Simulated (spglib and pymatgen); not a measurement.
Ba$_{2}$Mg$_{3}$F$_{10}$ structure problem

Space group C2/m (No. 12); a = 18.504 Å, b = 5.940 Å, c = 7.795 Å, α = γ = 90.00°, β = 112.09°

```csv
atom,site,symmetry,x,y,z
Ba,4i,m,0.2828,0.0000,0.6857
Ba,4i,m,0.3859,0.0000,0.2799
Mg,4i,m,0.0740,0.0000,0.4543
Mg,4i,m,0.1770,0.0000,0.0150
Mg,4g,2,0.0000,0.2532,0.0000
F,8j,1,0.1103,0.2520,0.0249
F,8j,1,0.1480,0.2374,0.4737
F,4i,m,0.0222,0.0000,0.1822
F,4i,m,0.1335,0.0000,0.7430
F,4i,m,0.2361,0.0000,0.2795
F,4i,m,0.0175,0.5000,0.1801
F,4h,2,0.5000,0.2813,0.5000
F,4e,-1,0.2500,0.2500,0.0000
```

With the formal charges Ba +2, Mg +2, F -1, give the electrostatic site potentials and the Ewald energy per formula unit.

Ewald energy -157.83 eV per Ba2Mg3F10 (-15228 kJ/mol). Potentials: Ba (4i at 0.283, 0.000, 0.686) -17.29 V, Ba (4i at 0.386, 0.000, 0.280) -16.91 V, Mg (4i at 0.074, 0.000, 0.454) -23.04 V, Mg (4i at 0.177, 0.000, 0.015) -22.35 V, Mg (4g) -22.51 V, F (8j at 0.110, 0.252, 0.025) 11.94 V, F (8j at 0.148, 0.237, 0.474) 10.02 V, F (4i at 0.022, 0.000, 0.182) 12.24 V, F (4i at 0.133, 0.000, 0.743) 11.35 V, F (4i at 0.236, 0.000, 0.279) 9.89 V, F (4i at 0.017, 0.500, 0.180) 10.77 V, F (4h) 11.26 V, F (4e) 12.01 V (zero of potential: the cell average). This is the point-charge term alone, without repulsion, polarisation or covalency.

The structure is the DFT-relaxed one (GGA, GGA+U or r2SCAN) of Materials Project entry mp-541162. Worked out with spglib and pymatgen to 0.01 Å.
